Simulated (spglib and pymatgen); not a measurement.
This cell was written in a non-standard basis with a shifted origin.

```yaml
crystal:
  lattice:
    - [3.25586, 3.25586, 6.51173]
    - [3.25586, 3.25586, 0.00000]
    - [3.25586, 6.51173, 3.25586]
  atoms:
    - { symbol: Be, position: [0.37042, 0.35478, 0.04350] }
    - { symbol: Be, position: [0.37042, 0.85478, 0.04350] }
    - { symbol: Be, position: [0.87042, 0.85478, 0.54350] }
    - { symbol: Be, position: [0.37042, 0.85478, 0.54350] }
    - { symbol: Ta, position: [0.74542, 0.72978, 0.04350] }
    - { symbol: Ta, position: [0.99542, 0.97978, 0.04350] }
```

Problem. Determine the space group and list the independent atoms.

Solution. Cubic, point group m-3m, Pearson symbol cF24, cubic Laves (MgCu2 type) structure; the primitive cell holds 6 atoms. Sites, in one of the equivalent choices of origin:

Space group Fd-3m, origin choice 1 (No. 227); a = b = c = 6.5117 Å, α = β = γ = 90.00°

```csv
atom,site,symmetry,x,y,z
Ta,8b,-43m,0.5000,0.5000,0.5000
Be,16c,.-3m,0.1250,0.1250,0.1250
```

Coordinates from mp-2676 of the Materials Project (computed, not measured). Worked out with spglib and pymatgen to 0.01 Å.
